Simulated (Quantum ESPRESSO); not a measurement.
Field gradients of K2TlInF6 from a PBE PAW density (pw.x of a modified build of Quantum ESPRESSO, JTH datasets) with the all-electron reconstruction of Petrilli and co-workers. The input of pw.x:

```
&CONTROL
  calculation = 'scf'
  prefix = 'x'
  pseudo_dir = './pseudo'
  outdir = './out'
  tprnfor = .true.
/
&SYSTEM
  ibrav = 0
  nat = 10
  ntyp = 4
  ecutwfc = 45
  ecutrho = 180
  occupations = 'fixed'
  nbnd = 47
/
&ELECTRONS
  conv_thr = 1e-11
/
ATOMIC_SPECIES
K 39.098 K.GGA_PBE-JTH.UPF
Tl 204.380 Tl.GGA_PBE-JTH.UPF
In 114.818 In.GGA_PBE-JTH.UPF
F 18.998 F.GGA_PBE-JTH.UPF
CELL_PARAMETERS angstrom
    0.000000000000     4.730865000000     4.730865000000
    4.730865000000     0.000000000000     4.730865000000
    4.730865000000     4.730865000000     0.000000000000
ATOMIC_POSITIONS crystal
K      0.750000000000     0.750000000000     0.750000000000
K      0.250000000000     0.250000000000     0.250000000000
Tl     0.000000000000     0.000000000000     0.000000000000
In     0.500000000000     0.500000000000     0.500000000000
F      0.722580000000     0.277420000000     0.277420000000
F      0.277420000000     0.722580000000     0.722580000000
F      0.277420000000     0.722580000000     0.277420000000
F      0.722580000000     0.277420000000     0.722580000000
F      0.277420000000     0.277420000000     0.722580000000
F      0.722580000000     0.722580000000     0.277420000000
K_POINTS automatic
4 4 4 0 0 0
```
Geometry: a computed entry of the Materials Project; it was not checked against measured cells. It is K2TlInF6 in Fm-3m; whether this form has been observed was not checked. Stability against distortions was not tested.

Vzz is the sum of three terms, each taken along its main axis: the smooth valence density, the ions (nucleus and frozen core) with the augmentation charges of all other spheres, and the all-electron minus smooth density in the atom's own sphere. The split hangs on the datasets.  Cores are frozen. Against all-electron runs on small test molecules, this scheme's |Vzz| missed by −6 to +4 % (−29 % in KF) on F.

| site | smooth valence density | ions and other spheres | own sphere | Vzz (a.u.) |
|---|---|---|---|---|
| F (atoms 5, 6, 7, 8, 9, 10) | -0.164 | 0.312 | ___ | ___ |

Question: Fill in the missing entries.

Answer: 
- F (atoms 5, 6, 7, 8, 9, 10), own sphere: 0.663
- F (atoms 5, 6, 7, 8, 9, 10), Vzz (a.u.): 0.811
